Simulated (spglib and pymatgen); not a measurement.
Space group C2/m (No. 12); a = 10.4311 Å, b = 6.7422 Å, c = 6.7249 Å, α = 90.00°, β = 108.68°, γ = 90.00°

```
atom  site  symmetry       x       y       z
----  ----  --------  ------  ------  ------
Cs      4i         m  0.1901  0.0000  0.5899
Cs      4i         m  0.3841  0.0000  0.1572
Ir      2a       2/m  0.0000  0.0000  0.0000
O       8j         1  0.1066  0.2020  0.1819
```

Q: Describe the stacking of atomic layers parallel to (110) and the surface mesh of an ideal cut.

A: Surface mesh 6.210 Å × 6.725 Å, angle 105.6°, area 40.22 Å². The stacking repeats (up to a lateral shift) every 5.569 Å. Layers (atoms within 0.1 Å grouped), per mesh:

```json
[
 {"layer": "1", "height (Å)": "0.00", "atoms": "Cs", "formal charge": "+1", "gap to next (Å)": "0.42"},
 {"layer": "2", "height (Å)": "0.42", "atoms": "O", "formal charge": "-2", "gap to next (Å)": "0.66"},
 {"layer": "3", "height (Å)": "1.08", "atoms": "Cs", "formal charge": "+1", "gap to next (Å)": "0.53"},
 {"layer": "4", "height (Å)": "1.61", "atoms": "O", "formal charge": "-2", "gap to next (Å)": "0.53"},
 {"layer": "5", "height (Å)": "2.14", "atoms": "Ir", "formal charge": "+4", "gap to next (Å)": "0.53"},
 {"layer": "6", "height (Å)": "2.67", "atoms": "O", "formal charge": "-2", "gap to next (Å)": "0.53"},
 {"layer": "7", "height (Å)": "3.20", "atoms": "Cs", "formal charge": "+1", "gap to next (Å)": "0.66"},
 {"layer": "8", "height (Å)": "3.86", "atoms": "O", "formal charge": "-2", "gap to next (Å)": "0.42"},
 {"layer": "9", "height (Å)": "4.28", "atoms": "Cs", "formal charge": "+1", "gap to next (Å)": "1.29"}
]
```

With formal charges Cs +1, Ir +4, O -2: the layers are charged, but a repeat unit that starts at layer 7 has no dipole, Tasker type II (non-polar for that cut).

Coordinates from mp-561672 of the Materials Project (computed, not measured). (spglib and pymatgen; tolerance 0.01 Å.)
